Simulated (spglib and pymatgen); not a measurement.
**Ho₂AlNi₂ structure problem**

Space group Immm (No. 71); a = 4.1510 Å, b = 5.3402 Å, c = 8.2053 Å, α = β = γ = 90.00°

```
atom  site  symmetry       x       y       z
----  ----  --------  ------  ------  ------
Ho      4j       mm2  0.0000  0.5000  0.2028
Al      2a       mmm  0.0000  0.0000  0.0000
Ni      4h       m2m  0.0000  0.2330  0.5000
```

Question: Compute the powder pattern for Mo Kα radiation (λ = 0.71073 Å).

Answer: Simulated powder pattern, Mo Kα, λ = 0.71073 Å (kinematic, ideal powder, no thermal factors, no anomalous dispersion; the 30 strongest lines at most, above 1 %, up to 2θ = 45°):

```tsv
2θ (°)	I/Imax (%)	hkl
9.11	13	(011)
9.94	9.4	(002)
12.45	77	(110)
15.30	15	(020)
15.95	100	(112)
16.79	32	(013)
17.90	49	(103)
18.27	50	(022)
18.89	41	(121)
19.72	34	(200)
19.95	11	(004)
25.05	8.2	(220)
25.09	18	(130)
26.01	20	(213)
26.19	13	(015)
27.01	33	(222)
27.05	16	(132)
27.56	12	(033)
28.19	7.9	(204)
30.77	6.8	(310)
30.87	8.7	(040)
31.12	35	(125)
32.41	13	(312)
32.99	13	(215)
33.46	7.6	(303)
34.12	12	(233)
35.92	11	(143)
36.90	9.6	(240)
41.50	7.7	(152)
42.36	12	(325)
```

Structure: Materials Project mp-1069801, relaxed with DFT. Analysis: spglib and pymatgen, 0.01 Å.
